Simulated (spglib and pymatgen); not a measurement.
```cif
data_B5Cu3Pt9
_chemical_formula_sum 'Cu3 B5 Pt9'
_space_group_name_H-M_alt 'P-62m'
_space_group_IT_number 189
_space_group_name_Hall 'P -6 -2'
_cell_length_a 9.04621
_cell_length_b 9.04621
_cell_length_c 2.96035
_cell_angle_alpha 90.000
_cell_angle_beta 90.000
_cell_angle_gamma 120.000
loop_
_atom_site_label
_atom_site_type_symbol
_atom_site_symmetry_multiplicity
_atom_site_Wyckoff_symbol
_atom_site_fract_x
_atom_site_fract_y
_atom_site_fract_z
_atom_site_occupancy
Cu1 Cu 3 f 0.00000 0.45779 0.00000 1
B1 B 3 g 0.18872 0.18872 0.50000 1
B2 B 2 c 0.33333 0.66667 0.00000 1
Pt1 Pt 6 k 0.26569 0.46178 0.50000 1
Pt2 Pt 3 f 0.00000 0.17700 0.00000 1
```

### Question
Compute the powder pattern for Cu Kα radiation (λ = 1.54184 Å).

### Answer
Simulated powder pattern, Cu Kα, λ = 1.54184 Å (kinematic, ideal powder, no thermal factors, no anomalous dispersion; the 30 strongest lines at most, above 1 %, up to 2θ = 90°):

```
2θ (°)  d (Å)  I/Imax (%)                    hkl
------  -----  ----------  ---------------------
22.70   3.917         7.4             (2 0 -2 0)
30.18   2.961          49             (2 1 -3 0)
30.19   2.960         4.4                 (0001)
32.33   2.769          48             (1 0 -1 1)
34.34   2.611          33             (3 0 -3 0)
36.27   2.477          29             (1 1 -2 1)
38.10   2.362          22             (2 0 -2 1)
39.86   2.262         7.5             (2 2 -4 0)
41.56   2.173          77             (3 1 -4 0)
43.21   2.094         100             (2 1 -3 1)
46.36   1.959          28  (4 0 -4 0)+(3 0 -3 1)
50.80   1.797          50  (2 2 -4 1)+(3 2 -5 0)
56.32   1.633         6.6             (4 0 -4 1)
58.95   1.567         4.9             (5 0 -5 0)
60.24   1.536         6.9             (3 2 -5 1)
62.76   1.481         3.1  (4 2 -6 0)+(4 1 -5 1)
62.78   1.480          15                 (0002)
66.44   1.407         6.2             (5 1 -6 0)
67.65   1.385         3.5             (5 0 -5 1)
70.03   1.343          14             (3 3 -6 1)
71.21   1.324          13             (4 2 -6 1)
71.22   1.324         9.3             (2 1 -3 2)
73.53   1.288          17             (4 3 -7 0)
73.55   1.288         7.5             (3 0 -3 2)
74.69   1.271          32             (5 1 -6 1)
78.13   1.223          25             (3 1 -4 2)
80.37   1.195          11  (6 0 -6 1)+(6 1 -7 0)
81.51   1.181         8.8             (4 0 -4 2)
83.74   1.155         9.7             (5 2 -7 1)
85.96   1.131         3.7             (4 4 -8 0)
```

Structure: Materials Project mp-1105186, relaxed with DFT. (spglib and pymatgen; tolerance 0.01 Å.)
